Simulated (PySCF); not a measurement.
CH₆AsBO, SMILES COB[AsH2]. The structure is a stationary point at PBE-D3(BJ)/def2-SVP. This is a generated structure with no PubChem entry under its InChIKey; it may be hypothetical. Other conformers were not sampled.

Level of theory: PBE-D3(BJ)/def2-SVP (PySCF 2.14.0).

Harmonic wavenumbers (cm⁻¹): 127, 152, 166, 187, 295, 510, 567, 720, 826, 955, 965, 1072, 1139, 1144, 1335, 1414, 1415, 1441, 2137, 2159, 2488, 2954, 3053, 3061. Rotational constants (GHz): 30.43, 1.564, 1.522; symmetry number 1.

**Question.** Work out the zero-point energy and the ideal-gas rigid-rotor harmonic-oscillator thermochemistry at 298.15 K and 1 atm.

**Answer.** ZPE = ½ Σ hcν = ½ × 30283 cm⁻¹ = 43.29 kcal/mol. H − E(el) = 47.99 kcal/mol. Entropy in cal/(mol K): translation 40.26, rotation 25.90, vibration 13.90, total 80.05. G − E(el) = 24.12 kcal/mol. Cp = 23.01 cal/(mol K). Modes under 150 cm⁻¹ make the vibrational entropy uncertain.
